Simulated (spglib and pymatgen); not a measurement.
Film: Be5Fe, F-43m (No. 216), a = b = c = 5.8386 Å, α = β = γ = 90.00°.

Substrate: Pt, Fm-3m (No. 225), a = b = c = 3.9432 Å, α = β = γ = 90.00°; face (110).

Q: How well do low-index faces of Be5Fe match Pt (110)? Give a small common cell within about 3 % in length and 1 % in angle.

A: This is not unique; one that fits is lattice matching after Zur and McGill, cells up to 250 Å², about 3 % in length and 1 % in angle, strain as put on the film; geometry alone, chemistry at the interface ignored.

```
film face  film meshes  substrate meshes  area (Å²)  side 1 (Å)  side 2 (Å)  angle (°)  strain 1 (%)  strain 2 (%)
---------  -----------  ----------------  ---------  ----------  ----------  ---------  ------------  ------------
(001)               12                19      208.9        9.25       22.65       85.7          +0.2          +1.9
(110)                4                 9       98.9        8.36       11.83       90.0          +1.3          +1.3
(111)               10                14      153.9        8.36       18.50       84.2          +1.3          +2.8
(211)                4                15      164.9        8.36       19.72       90.0          +1.3          -2.5
```

Pt: The structure is the DFT-relaxed one (GGA, GGA+U or r2SCAN) of Materials Project entry mp-126.

Structure: Materials Project mp-1025010, relaxed with DFT. Analysis: spglib and pymatgen, 0.01 Å.
